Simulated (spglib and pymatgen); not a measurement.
Space group P2₁/c (No. 14); a = 8.2958 Å, b = 7.3731 Å, c = 11.9550 Å, α = γ = 90.00°, β = 94.81°

```
atom  site  symmetry       x       y       z
----  ----  --------  ------  ------  ------
Cs      4e         1  0.3515  0.1754  0.4283
Cs      4e         1  0.0485  0.3738  0.1553
Cs      4e         1  0.6278  0.1840  0.1931
Tl      4e         1  0.1620  0.9112  0.0686
O       4e         1  0.2528  0.6471  0.0371
O       4e         1  0.1005  0.4545  0.4018
O       4e         1  0.2983  0.0647  0.1944
```

Problem. Do the factor-group analysis of the Γ-point phonons.

Solution. Point group 2/m, 28 atoms in the primitive cell, 84 modes. Γ = 21Ag + 21Bg + 21Au + 21Bu. Acoustic: Au + 2Bu. IR active: 20Au + 19Bu. Raman active: 21Ag + 21Bg. Silent: none. (Labels as in phonopy's character tables, standard setting.)

The structure is the DFT-relaxed one (GGA, GGA+U or r2SCAN) of Materials Project entry mp-756122. (spglib and pymatgen; tolerance 0.01 Å.)
